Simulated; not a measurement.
Output of an unnamed-code run (abridged):

```
WARN basis.ecutwfc = 420 eV, the default
WARN dft: RAYON_NUM_THREADS=1 ignored (pool sized by the plan → 1); use --threads N
basis.fft_grid_basis auto: the FFT boxes are laid along the combinations [[1, 0, 1], [0, 1, 1], [0, 0, 1]] of the cell's own vectors, 5.769, 5.769 and 9.028 Å …
Pseudopotentials: kind: paw
Pseudopotential: La, paw, valence charge 11
Pseudopotential: S, paw, valence charge 6
Crystal: 11 atoms, lattice volume = 267.999 Å³
Basis set: ecut = 420 eV, 5259 PW (Γ), FFT grids on a1+a3, a2+a3, a3, exchange–correlation on 80×80×128 points (8 copies of the dense FFT grid, shifted against one another)
Bands: 54, of which v1, the nominal top of the filled ones, is band 43 counted from 1 (42 counted from 0)
Symmetry: 1 space group operations
Space group: P1 (ITA 1), of the structure as read, at distance tolerance 6.4e-5 Å
k-points: 18 of 36 (time reversal used)
PAW frozen core: La, regenerated for the run's functional, and the local potential with it
PAW frozen core: S, regenerated for the run's functional, and the local potential with it
Initial density: superposition of atomic densities (neutral atoms: chi_scale 0, normalization atom), corrected by the library's trained network
Initial wavefunctions: pseudopotential atomic-orbital guess
Eigensolver: davidson
Functional: x = pbesol(κ = 0.804, μ = 0.12345679012345678), c = pbesol(β = 0.046)
SCF iter   1: F=—  HF=-30860.724552 eV  |F-HF|=—  |Δ(HF+E_count)|=         —  Δρ=6.21e-3  dr2=1.35e-1  ethr=1.77e-3  ⟨swp⟩=7.3  Hψ=4530  notcnv=0
all-band conjugate gradients solve this SCF's bands
preconditioner: auto → Resta (q_TF=auto, 2.257 Å⁻¹)
SCF iter   2: F=—  HF=-30860.689258 eV  |F-HF|=—  |Δ(HF+E_count)|=   3.53e-2  S|Δr|=    0.00e0  Δρ=2.66e-3  dr2=1.68e-2  ethr=1.58e-4  ⟨swp⟩=2.8  Hψ=1623  notcnv=0  defer=109
SCF iter   3: F=—  HF=-30860.689819 eV  |F-HF|=—  |Δ(HF+E_count)|=   5.61e-4  S|Δr|=    0.00e0  Δρ=8.40e-4  dr2=1.63e-3  ethr=1.95e-5  ⟨swp⟩=2.1  Hψ=1606  notcnv=0  defer=109
SCF iter   4: F=—  HF=-30860.690229 eV  |F-HF|=—  |Δ(HF+E_count)|=   4.11e-4  S|Δr|=    0.00e0  Δρ=1.60e-4  dr2=1.17e-4  ethr=1.90e-6  ⟨swp⟩=2.7  Hψ=1629  notcnv=0  defer=109
SCF iter   5: F=—  HF=-30860.690258 eV  |F-HF|=—  |Δ(HF+E_count)|=   2.93e-5  S|Δr|=    0.00e0  Δρ=6.23e-5  dr2=2.54e-5  ethr=1.36e-7  ⟨swp⟩=2.0  Hψ=1220  notcnv=0  defer=109
SCF iter   6: F=—  HF=-30860.690266 eV  |F-HF|=—  |Δ(HF+E_count)|=   7.06e-6  S|Δr|=    0.00e0  Δρ=2.14e-5  dr2=2.62e-6  ethr=2.95e-8  ⟨swp⟩=2.0  Hψ=1312  notcnv=0  defer=20
SCF iter   7: F=—  HF=-30860.690268 eV  |F-HF|=—  |Δ(HF+E_count)|=   2.17e-6  S|Δr|=    0.00e0  Δρ=6.83e-6  dr2=2.79e-7  ethr=3.05e-9  ⟨swp⟩=2.2  Hψ=1631  notcnv=0  defer=20
SCF iter   8: F=-30860.690268 eV  HF=-30860.690268 eV  |F-HF|=2.49e-8  |Δ(HF+E_count)|=   2.04e-7  S|Δr|=    0.00e0  Δρ=3.49e-6  dr2=6.63e-8  ethr=1.16e-10  ⟨swp⟩=19.2  Hψ=5513  notcnv=0
the last iteration of the SCF fills more bands at one k-point than at another …
SCF 1 converged in 8 iterations: F = -30860.690268 eV  dr2 = 6.63e-8
SCF converged after 8 iterations
Stability not checked (fill_not_monotonic)
Free energy (F): -30860.690268 eV
Harris-Foulkes:  -30860.690268 eV  (|F-HF|=2.49e-8)
Internal energy: -30860.692787 eV  (E = F + TS)
E sigma→0 (E₀):  -30860.690898 eV
Entropy (-TS):   0.002519 eV (0.229 meV/atom)
Fermi energy:    8.488589 eV
Step filling:    the computed levels leave a gap of 0.2311 eV = 2.3 smearing widths
--- Per-component energies (eV) ---
  E_band       = -139.898558
  E_kinetic    = 1511.647722
  E_local      = -2045.457300  (includes V_loc(G=0)·N_el)
  E_nonlocal   = 592.076381
  E_hartree    = 651.649681
  E_xc         = -1227.764999
  E_vxc        = -1202.540339  (∫ρ·V_xc dr)
  E_paw        = -25407.003586  (= ΣΔE_a)
  E_vpaw       = -298.925423  (= ΣTr[D̂ρ^β])
  E_aug_tail   = 0.000010  (compensation charges beyond the density's cutoff)
  E_ewald      = -4936.952380
  E_core_change = 1.111683  (= ΣΔE_core)
  E_smearing   = 0.002519  (= −TS)
  E_closure    = -0.000000  (closes the sum)
  Σ components = -30860.690268   (vs F -30860.690268, Δ=0.00e0)
--- Forces (eV/Å), atoms counted from 1 ---
  atom   1  La    -0.07336005     0.07494910    -1.51961368
  atom   2  La    -0.11440219     0.55531056     1.79450102
  atom   3  La    -1.32503674    -0.33364690    -1.67487569
  atom   4  La     0.40388627    -0.05956200     0.99201990
  atom   5  S     -0.05137866    -0.10232369    -0.19013343
  atom   6  S      0.35594464     0.12613745     0.12011447
  atom   7  S     -0.48726884     0.01653161    -0.25199695
  atom   8  S      0.41823081    -0.11174584     0.03247651
  atom   9  S      0.02136867     0.14248756    -0.27706745
  atom  10  S      0.77937316     0.54699837     0.73095789
  atom  11  S      0.07266047    -0.85511159     0.24359341
  max |Σ_I F_I| component: 2.46e-5 eV/Å
--- Stress (GPa, compression-positive) ---
       -2.777324       0.185433       0.767732
        0.185433      -3.490205       0.486833
        0.767732       0.486833      -0.120686
  P = ⅓ Tr σ = -2.1294 GPa (-21.294 kbar)
  The stress holds the Pulay correction. Without it, at fixed plane waves, as pw.x and ABINIT print it: P = -2.1325 GPa
--- Band table (eV; the first three rows and the last of 18) ---
  k-point 0: bands = ["-23.2324", "-23.2039", "-23.1787", "-23.0952", "-7.6359", "-7.5543", "-7.3842", "-7.3154", "-7.2418", "-7.0535", "-7.0205", "-6.9767", "-6.9620", "-6.8930", "-6.7961", "-6.7507", "-3.6985", "-3.0526", "-2.8177", "-2.3233", [...]
  k-point 1: bands = ["-23.2255", "-23.2098", "-23.1770", "-23.0963", "-7.6828", "-7.6476", "-7.5625", "-7.4686", "-7.1829", "-7.0939", "-7.0436", "-7.0053", "-6.8072", "-6.7699", "-6.7317", "-6.7158", "-3.5231", "-3.1241", "-3.0281", "-2.1430", [...]
  k-point 2: bands = ["-23.2392", "-23.1977", "-23.1815", "-23.0928", "-7.6658", "-7.4882", "-7.3231", "-7.1752", "-7.1563", "-7.0627", "-7.0459", "-7.0116", "-6.9827", "-6.9391", "-6.8133", "-6.7654", "-3.8576", "-2.9987", "-2.7265", "-2.4148", [...]
  k-point 17: bands = ["-23.2449", "-23.1922", "-23.1851", "-23.0899", "-7.6432", "-7.4515", "-7.2614", "-7.2001", "-7.1596", "-7.1486", "-7.0155", "-6.9809", "-6.9453", "-6.8744", "-6.8207", "-6.7848", "-3.8131", "-2.9561", "-2.7679", "-2.5837", [...]
```

The structure:

```xyz
11
Lattice="-2.8843 2.8843 8.0536 2.8843 -2.8843 8.0536 2.8843 2.8843 -8.0536" Properties=species:S:1:pos:R:3 pbc="T T T"
La     1.4587    -1.4255     5.9988
La     1.4626     1.3400     2.0025
La    -1.3328     1.4653     5.9895
La     1.4337     1.4705    10.1755
S      1.4242    -1.4057    10.9527
S      1.4168     1.4504    -2.8977
S     -1.2976     1.3878    10.9978
S      1.3535     1.4347     5.1638
S      0.0006     2.9111     0.0463
S      2.7887    -0.0893    -0.0744
S     -0.0554     0.1136    -0.0333
```

Problem. Reconstruct the input of this run.

Solution. Other spellings and defaults could give the same log, and not every line can be read from it. The input that was run (DFT, PBEsol, plane waves, default PAW files made with PBE):

Input for the unnamed code:
```yaml
crystal:
  lattice:
    - [-2.88431000, 2.88431000, 8.05359500]
    - [2.88431000, -2.88431000, 8.05359500]
    - [2.88431000, 2.88431000, -8.05359500]
  atoms:
    - { symbol: La, position: [0.12532700, 0.62529300, 0.00575500] }
    - { symbol: La, position: [0.35660700, 0.37787100, 0.48583000] }
    - { symbol: La, position: [0.62586700, 0.14080400, 0.02296200] }
    - { symbol: La, position: [0.88664700, 0.88027400, 0.50344300] }
    - { symbol: S, position: [0.43631500, 0.92688000, 0.00321400] }
    - { symbol: S, position: [0.07153500, 0.06569900, 0.49703300] }
    - { symbol: S, position: [0.92337100, 0.45785200, 0.01564500] }
    - { symbol: S, position: [0.56928900, 0.55521700, 0.48333100] }
    - { symbol: S, position: [0.50751800, 0.00297500, 0.50475000] }
    - { symbol: S, position: [-0.02009700, 0.47880700, 0.46794700] }
    - { symbol: S, position: [0.01762100, -0.01167100, 0.01009000] }
kpoints:
  mp_grid: { grid: [3, 3, 4], shift: [0.5, 0.5, 0.5] }
hamiltonian:
  xc: pbesol
  pseudopotentials: { kind: paw }
scf:
  occupations: { method: methfessel_paxton, width: 0.1 eV }
output:
  forces: true
  eigenvalues: true
  stress: true
```

The starting cell comes from a database of computed structures (which also holds hypothetical and non-ambient phases and stackings), without a prior relaxation at this level. Its atoms were displaced at random from the sites of space group no. 121. Forces in this geometry exceed 1 eV/Å. The unnamed code's pressure includes its estimate of the finite-basis (Pulay) stress.

The unnamed code is a program for electronic structure.
